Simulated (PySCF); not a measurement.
CH5AsBF (SMILES CB(F)[AsH2]), singlet, geometry from GFN2-xTB; PBE0/6-31G, C-PCM(methanol) run with PySCF.

The PySCF input:
```python
from pyscf import gto, scf, dft, solvent

mol = gto.Mole()
mol.atom = '''
    B     0.747352    0.625618    0.093938
    As   -0.854611   -0.608163   -0.046395
    H    -0.109886   -1.631477   -0.855154
    H    -1.341202    0.048979   -1.303143
    F     0.509863    1.931490    0.055533
    C     2.241995    0.164873    0.294079
    H     2.823426    0.873260    0.881766
    H     2.730182    0.097653   -0.680112
    H     2.322132   -0.819776    0.753710
'''
mol.basis = '6-31g'
mol.charge = 0
mol.spin = 0
mol.verbose = 4
mol.build()

mf = dft.RKS(mol)
mf.xc = 'pbe0'
mf = mf.PCM()
mf.with_solvent.method = 'C-PCM'
mf.with_solvent.eps = 32.613
mf.kernel()
```

Question: Predict the main parts of the log of this PySCF run.

Answer: 
```
PySCF version 2.14.0

[INPUT] verbose = 4
[INPUT] num. atoms = 9
[INPUT] num. electrons = 58
[INPUT] charge = 0
[INPUT] spin (= nelec alpha-beta = 2S) = 0
[INPUT] symmetry False subgroup None
[INPUT] Mole.unit = angstrom
[INPUT] Symbol           X                Y                Z      unit          X                Y                Z       unit  Magmom
[...]
nuclear repulsion = 233.110990568609
number of shells = 36
number of NR pGTOs = 176
number of NR cGTOs = 64
basis = 6-31g
ecp = {}

******** <class 'pyscf.solvent._attach_solvent.PCMRKS'> ********
method = PCMRKS
initial guess = minao
damping factor = 0
level_shift factor = 0
DIIS = <class 'pyscf.scf.diis.CDIIS'>
diis_start_cycle = 1
diis_space = 8
diis_damp = 0
SCF conv_tol = 1e-09
SCF conv_tol_grad = None
SCF max_cycles = 50
direct_scf = True
direct_scf_tol = 1e-13
XC library pyscf.dft.libxc version 7.1.2
    S. Lehtola, C. Steigemann, M. J. T. Oliveira, and M. A. L. Marques,  SoftwareX 7, 1–5 (2018)
XC functionals = pbe0
    C. Adamo and V. Barone,  J. Chem. Phys. 110, 6158 (1999)
    M. Ernzerhof and G. E. Scuseria,  J. Chem. Phys. 110, 5029 (1999)
radial grids:
    Treutler-Ahlrichs [JCP 102, 346 (1995); DOI:10.1063/1.469408] (M4) radial grids

becke partition: Becke, JCP 88, 2547 (1988); DOI:10.1063/1.454033
pruning grids: <function nwchem_prune>
grids dens level: 3
symmetrized grids: False
atomic radii adjust function: <function treutler_atomic_radii_adjust>
small_rho_cutoff = 0
******** <class 'pyscf.solvent.pcm.PCM'> (In testing) ********

WARN: PCM is an experimental feature. It is still in testing.
Features and APIs may be changed in the future.

lebedev_order = 29 (302 grids per sphere)
eps = 32.613
frozen = False
Set gradient conv threshold to 3.16228e-05
Initial guess from minao.
tot grids = 111896
PCM E_diel = -0.00085876603048764
Solvent Energy = -0.00085876603048764
init E= -2400.34284596454
[...]
PCM E_diel = -0.00873873746380904
Solvent Energy = -0.00873873746380904
cycle= 1 E= -2400.8232552991  delta_E= -0.48  |g|= 0.531  |ddm|= 2.67
[...]
PCM E_diel = -0.0025023984775704
Solvent Energy = -0.0025023984775704
cycle= 2 E= -2400.79294820322  delta_E= 0.0303  |g|= 0.711  |ddm|= 0.933
[...]
PCM E_diel = -0.0050121554015539
Solvent Energy = -0.0050121554015539
cycle= 3 E= -2400.87758028946  delta_E= -0.0846  |g|= 0.0794  |ddm|= 0.526
[...]
PCM E_diel = -0.00494697277609236
Solvent Energy = -0.00494697277609236
cycle= 4 E= -2400.8788672252  delta_E= -0.00129  |g|= 0.0129  |ddm|= 0.0787
[...]
PCM E_diel = -0.00502295339809771
Solvent Energy = -0.00502295339809771
cycle= 5 E= -2400.87889808937  delta_E= -3.09e-05  |g|= 0.00307  |ddm|= 0.0156
[...]
PCM E_diel = -0.00499980024143902
Solvent Energy = -0.00499980024143902
cycle= 6 E= -2400.87890142978  delta_E= -3.34e-06  |g|= 0.00118  |ddm|= 0.00634
[...]
PCM E_diel = -0.00500258091178179
Solvent Energy = -0.00500258091178179
cycle= 7 E= -2400.87890163227  delta_E= -2.02e-07  |g|= 0.000113  |ddm|= 0.000969
[...]
PCM E_diel = -0.00500373378180193
Solvent Energy = -0.00500373378180193
cycle= 8 E= -2400.87890163768  delta_E= -5.41e-09  |g|= 1.87e-05  |ddm|= 0.000277
[...]
PCM E_diel = -0.00500400547019817
Solvent Energy = -0.00500400547019817
cycle= 9 E= -2400.8789016378  delta_E= -1.28e-10  |g|= 7.77e-06  |ddm|= 4.69e-05
[...]
PCM E_diel = -0.00500394424667992
Solvent Energy = -0.00500394424667992
Extra cycle  E= -2400.8789016378  delta_E= 4.55e-13  |g|= 7.19e-06  |ddm|= 2.36e-05
converged SCF energy = -2400.8789016378
```
